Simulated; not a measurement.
The molecule CuSb, closed-shell singlet (lowest of 2S+1 = 1, 3, 5 at CCSD(T)/def2-TZVPP on PBE0 minima; our sources give no spin for the ground state, which may be another). No spin–orbit coupling. Cu is treated without relativity.

Seven points along R, fitted to fifth degree in 1/R; most abundant isotopes. Runs in def2 and cc sets follow the lowest solution found near the PBE0 minimum. The singlet is held restricted.

Correlated levels freeze the inner cores; with def2 sets outer-core shells near the valence are correlated too.

Run with an electronic-structure code (Gaussian basis) for Hartree–Fock, density functionals and correlated methods.  In def2 rows elements past Kr take small-core potentials, without spin–orbit coupling.

Energies at CCSD/def2-QZVPP:

```csv
R (Å),E (hartree)
2.242168,-1879.48750054
2.302442,-1879.49098872
2.357893,-1879.49272346
2.420577,-1879.49333589
2.483262,-1879.49281807
2.555590,-1879.49113497
2.639972,-1879.48807170
```

With a reduced mass of 41.3876 u, find the minimum, the force constant and the constants.

A fifth-degree polynomial in 1/R puts the minimum at r_e = 2.4206 Å with force constant 125 N/m. Then ω_e = (1/2πc)√(k/μ) = 226 cm⁻¹ and B_e = h/(8π²cμr_e²) = 0.06951 cm⁻¹; the cubic and quartic terms give α_e = 0.00028 and ω_e x_e = 0.54 cm⁻¹.

Doubts at one or more of the structures used: a restricted determinant that unrestricted orbitals would lower (CCSD/def2-QZVPP).

The program is an electronic-structure code.
